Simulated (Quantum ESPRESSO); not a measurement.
# Quantum ESPRESSO run on MnFe3 (P1, 4 atoms in the cell): self-consistent single point

Method: LDA (PZ), PSlibrary ultrasoft (LDA) pseudopotentials (plane waves; Quantum ESPRESSO).

Input as run:

```fortran
&CONTROL
    calculation = 'scf'
    prefix = 'mnfe3'
    outdir = './work'
    pseudo_dir = './'
    tprnfor = .true.
    tstress = .true.
/
&SYSTEM
    ibrav = 0
    celldm(1) = 4.6681526511
    nat = 4
    ntyp = 2
    ecutwfc = 65
    ecutrho = 650
    occupations = 'smearing'
    smearing = 'fermi-dirac'
    degauss = 0.0099958
/
&ELECTRONS
    conv_thr = 1.0e-11
/
ATOMIC_SPECIES
Mn    54.9380  Mn.pz-spn-rrkjus_psl.1.0.0.UPF
Fe    55.8450  Fe.pz-n-rrkjus_psl.1.0.0.UPF
CELL_PARAMETERS {alat}
   1.0000000000     0.0000000000     0.0000000000
  -0.5000000000     0.8660253089     0.0000000000
   0.0000000000     0.0000000000     3.1682805188
ATOMIC_POSITIONS {angstrom}
Mn    1.0846517775    0.6706890841    0.0060029562
Fe    1.3117792019    0.7548287364    3.9488103181
Fe   -0.0264628745    1.3927283862    2.0342038379
Fe    0.1003094248    1.4604037933    5.7507928877
K_POINTS {automatic}
8 8 3  0 0 0
```

Log, with long lists cut:

```
     file Mn.pz-spn-rrkjus_psl.1.0.0.UPF: wavefunction(s)  3S 3P renormalized
     file Fe.pz-n-rrkjus_psl.1.0.0.UPF: wavefunction(s)  3D renormalized
     G-vector sticks info
     --------------------
     sticks:   dense  smooth     PW     G-vecs:    dense   smooth      PW
     Sum         967     379    121                77947    19653    3389

     bravais-lattice index     =            0
     lattice parameter (alat)  =       4.6682  a.u.
     unit-cell volume          =     279.1190 (a.u.)^3
     number of atoms/cell      =            4
     number of atomic types    =            2
     number of electrons       =        39.00
     number of Kohn-Sham states=           24
     kinetic-energy cutoff     =      65.0000  Ry
     charge density cutoff     =     650.0000  Ry
     scf convergence threshold =      1.0E-11
     mixing beta               =       0.7000
     number of iterations used =            8  plain     mixing
     Exchange-correlation= LDA
                           (   1   1   0   0   0   0   0)

     crystal axes: (cart. coord. in units of alat)
               a(1) = (   1.000000   0.000000   0.000000 )
               a(2) = (  -0.500000   0.866025   0.000000 )
               a(3) = (   0.000000   0.000000   3.168281 )

     reciprocal axes: (cart. coord. in units 2 pi/alat)
               b(1) = (  1.000000  0.577350 -0.000000 )
               b(2) = (  0.000000  1.154701  0.000000 )
               b(3) = (  0.000000 -0.000000  0.315629 )

     ./Mn.pz-spn-rrkjus_psl.1.0.0.UPF
     Pseudo is Ultrasoft + core correction, Zval = 15.0
     Using radial grid of 1187 points,  6 beta functions with:
     Q(r) pseudized with 0 coefficients

     ./Fe.pz-n-rrkjus_psl.1.0.0.UPF
     Pseudo is Ultrasoft + core correction, Zval =  8.0
     Using radial grid of 1191 points,  6 beta functions with:
     Q(r) pseudized with 0 coefficients

     atomic species   valence    mass     pseudopotential
     Mn               15.00    54.93800     Mn( 1.00)
     Fe                8.00    55.84500     Fe( 1.00)

     No symmetry found

   Cartesian axes

     site n.     atom                  positions (alat units)
         1        Mn     tau(   1) = (   0.4390805   0.2715033   0.0024301  )
         2        Fe     tau(   2) = (   0.5310245   0.3055640   1.5985274  )
         3        Fe     tau(   3) = (  -0.0107125   0.5637937   0.8234710  )
         4        Fe     tau(   4) = (   0.0406065   0.5911896   2.3279923  )

     number of k points=    98  Fermi-Dirac smearing, width (Ry)=  0.0100
                       cart. coord. in units 2pi/alat
        k(    1) = (   0.0000000   0.0000000   0.0000000), wk =   0.0104167
        k(    2) = (   0.0000000   0.0000000   0.1052095), wk =   0.0208333
        k(    3) = (   0.0000000   0.1443376   0.0000000), wk =   0.0208333
   [... 95 lines left out ...]

     Dense  grid:    77947 G-vectors     FFT dimensions: (  40,  40, 125)

     Smooth grid:    19653 G-vectors     FFT dimensions: (  24,  24,  75)

     Initial potential from superposition of free atoms

     starting charge      38.9983, renormalised to      39.0000

     Self-consistent Calculation

     iteration #  1     ecut=    65.00 Ry     beta= 0.70
     Davidson diagonalization with overlap
     ethr =  1.00E-02,  avg # of iterations =  2.0

     total energy              =    -390.36479367 Ry
     estimated scf accuracy    <       2.05710159 Ry

     iteration #  2     ecut=    65.00 Ry     beta= 0.70
     Davidson diagonalization with overlap
     ethr =  5.27E-03,  avg # of iterations =  7.0

     total energy              =    -389.98879156 Ry
     estimated scf accuracy    <      99.38554045 Ry

     iteration #  3     ecut=    65.00 Ry     beta= 0.70
     Davidson diagonalization with overlap
     ethr =  5.27E-03,  avg # of iterations =  8.4

     total energy              =    -391.26480987 Ry
     estimated scf accuracy    <      22.92167893 Ry

   [... 36 blocks of this kind left out ...]

     iteration # 40     ecut=    65.00 Ry     beta= 0.70
     Davidson diagonalization with overlap
     ethr =  6.25E-13,  avg # of iterations =  1.1

     total energy              =    -392.07191527 Ry
     estimated scf accuracy    <          1.7E-10 Ry

     iteration # 41     ecut=    65.00 Ry     beta= 0.70
     Davidson diagonalization with overlap
     ethr =  4.31E-13,  avg # of iterations =  1.5

     End of self-consistent calculation

          k = 0.0000 0.0000 0.0000 (  2431 PWs)   bands (ev):

   -62.5529 -31.7023 -31.3009 -31.2757   7.1706   9.5684   9.7015  11.1122
    13.8298  14.0066  14.1187  14.1836  14.2171  14.2806  14.5792  14.5965
    14.7532  15.1004  15.1730  15.3133  15.4016  16.3456  16.4346  16.5819

          k = 0.0000 0.0000 0.1052 (  2408 PWs)   bands (ev):

   -62.5529 -31.7021 -31.3007 -31.2756   7.4438   8.4491  10.6403  11.1120
    14.0508  14.0772  14.0949  14.2004  14.2032  14.4483  14.5343  14.6460
    14.7378  15.0166  15.1346  15.4863  15.5881  15.8920  16.0537  16.2754

   [... 96 blocks of this kind left out ...]

     the Fermi energy is    16.0261 ev

!    total energy              =    -392.07191527 Ry
     estimated scf accuracy    <          6.3E-12 Ry
     smearing contrib. (-TS)   =      -0.02419553 Ry
     internal energy E=F+TS    =    -392.04771975 Ry

     The total energy is F=E-TS. E is the sum of the following terms:
     one-electron contribution =    -100.56308008 Ry
     hartree contribution      =      91.63098529 Ry
     xc contribution           =    -115.24703757 Ry
     ewald contribution        =    -267.86858738 Ry

     convergence has been achieved in  41 iterations

     Forces acting on atoms (cartesian axes, Ry/au):

     atom    1 type  1   force =     0.02080645    0.00400210    0.00365013
     atom    2 type  2   force =    -0.00783734   -0.00868131   -0.02942972
     atom    3 type  2   force =     0.00254385    0.00717825   -0.03221509
     atom    4 type  2   force =    -0.01551296   -0.00249904    0.05799468

     Total force =     0.078557     Total SCF correction =     0.000009

          total   stress  (Ry/bohr**3)                   (kbar)     P=     -169.88
  -0.00126660  -0.00007283  -0.00013954         -186.32      -10.71      -20.53
  -0.00007283  -0.00124271  -0.00006566          -10.71     -182.81       -9.66
  -0.00013954  -0.00006566  -0.00095525          -20.53       -9.66     -140.52

   JOB DONE.
```

The run converged in 41 iterations.

The starting cell comes from a database of computed structures (which also holds hypothetical and non-ambient phases and stackings), without a prior relaxation at this level. Its atoms were displaced at random from the sites of space group no. 187. Spin polarisation is off. With a pressure of about -17 GPa the cell is away from its equilibrium volume at this level. Forces in this geometry exceed 1 eV/Å.

Cost on one core of a shared machine: roughly 5 min.
